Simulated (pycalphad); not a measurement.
Computed with pycalphad from the COST 507 light-alloy database (1999), at 1 atm. The data set is of 1999 and partly superseded. Diffusion is slow at the low end, where real alloys seldom reach equilibrium.

**Question.** How does the equilibrium phase assembly of Al-14.5Cu-0.75Mg (at.%) change on cooling from 1100 K to 360 K?

**Answer.** 
```tsv
T (K)	phases above	phases below
839.6	liquid	fcc + liquid
817.3	fcc + liquid	ALCU_THETA + fcc + liquid
802.0	ALCU_THETA + fcc + liquid	ALCU_THETA + fcc
657.0	ALCU_THETA + fcc	ALCU_THETA + fcc + SPHASE
```
Changes were sought between steps of 20 K, so a narrower field can be missed.

Database names, with the compositions (at.%) that they take in these runs: ALCU_THETA: Al 67 Cu 32; SPHASE: Al 50 Cu 25 Mg 25.
